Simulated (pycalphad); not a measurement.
CALPHAD calculation (pycalphad, COST 507 light-alloy database (1999)), 1 atm. The data set is of 1999 and partly superseded. Not assessed as a whole: an extrapolation from subsystems, which can miss ternary compounds. Amounts are mole fractions of atoms.

Task: Give the equilibrium state of Al-2.568Cu-39.72Zn (wt.%) at 500 K.

Result: FCC_A1, fraction 0.799, with 0.06 Cu, 17.0 Zn wt.%; BCC_A2, fraction 0.112, with 14.8 Cu, 71.8 Zn wt.%; HCP_ZN, fraction 0.089, with 0.09 Cu, 99.54 Zn wt.%.

Task: Give the equilibrium state of Al-2.568Cu-39.72Zn (wt.%) at 700 K.

Result: FCC_A1, fraction 0.885, with 0.27 Cu, 34.2 Zn wt.%; BCC_A2, fraction 0.115, with 14.2 Cu, 67.5 Zn wt.%.

FCC_A1 is fcc; BCC_A2 is bcc; HCP_ZN is hcp (Zn).
